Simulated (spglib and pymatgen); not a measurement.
# Cs2KHoCl6 structure problem

A powder of Cs2KHoCl6 is cubic.

Simulated powder pattern, Cu Kα, λ = 1.54184 Å (kinematic, ideal powder, no thermal factors, no anomalous dispersion; the 18 strongest lines at most, above 1 %, up to 2θ = 90°):

```csv
2θ (°),I/Imax (%)
13.56,28
22.23,100
26.13,11
27.31,20
31.64,61
39.01,46
41.48,8.2
45.36,42
47.56,7.5
51.07,23
53.76,6.4
56.36,14
61.33,26
70.67,12
75.12,17
79.49,6.6
83.80,13
88.07,15
```

### Question
What lattice and cell parameters give these lines?

### Answer
Centring F, a = b = c = 11.3108 Å, α = β = γ = 90.00°. Lines: 13.56° (111), 22.23° (220), 26.13° (311), 27.31° (222), 31.64° (400), 39.01° (422), 41.48° (511)+(333), 45.36° (440), 47.56° (531), 51.07° (620), 53.76° (622), 56.36° (444), 61.33° (642), 70.67° (822)+(660), 75.12° (840), 79.49° (664), 83.80° (844), 88.07° (862)+(10 2 0). The structure behind the pattern has space group Fm-3m (No. 225); the lines alone need not fix it.

Coordinates from mp-1207104 of the Materials Project (computed, not measured). By spglib and pymatgen, symprec 0.01 Å.
